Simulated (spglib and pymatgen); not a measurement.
Input:

```xyz
24
Lattice="5.4925 -5.3891 0.0000 5.4925 5.3891 0.0000 -4.8537 0.0000 5.7574" Properties=species:S:1:pos:R:3 pbc="T T T"
Rb     4.2791    -3.2093     1.4393
Rb     1.8523     3.2093     4.3180
Gd     4.2791     2.9728     1.4393
Gd     1.8523    -2.9728     4.3180
W      1.9891     0.0571     1.6268
W      4.1423    -0.0571     4.1306
W      6.5691     0.0571     1.2519
W     -0.4377    -0.0571     4.5055
O      2.7021    -1.1745     3.0644
O      3.4293     1.1745     2.6930
O      1.0025    -1.1745     5.5717
O      5.1289     1.1745     0.1857
O      1.7584     1.6716     0.7388
O      4.3730    -1.6716     5.0186
O      6.7998     1.6716     2.1399
O     -0.6684    -1.6716     3.6175
O      3.1468    -0.6872     0.3458
O      2.9846     0.6872     5.4115
O      5.4115    -0.6872     2.5328
O      0.7199     0.6872     3.2245
O      0.5308    -0.9309     1.1141
O      5.6006     0.9309     4.6433
O      8.0275    -0.9309     1.7646
O     -1.8961     0.9309     3.9928
```

Question: Determine the space group and list the independent atoms.

Answer: Monoclinic, point group 2/m, Pearson symbol mS48; the primitive cell holds 24 atoms. Sites, in one of the equivalent choices of origin:

Space group C2/c (No. 15); a = 10.985 Å, b = 10.778 Å, c = 7.530 Å, α = γ = 90.00°, β = 130.13°

```csv
atom,site,symmetry,x,y,z
Rb,4e,2,0.0000,0.2022,0.7500
Gd,4e,2,0.0000,0.2242,0.2500
W,8f,1,0.1941,0.4947,0.2174
O,8f,1,0.0189,0.3910,0.4677
O,8f,1,0.2168,0.1551,0.6283
O,8f,1,0.3130,0.0638,0.0601
O,8f,1,0.1338,0.0864,0.1935
```

Coordinates from mp-510541 of the Materials Project (computed, not measured). (spglib and pymatgen; tolerance 0.01 Å.)
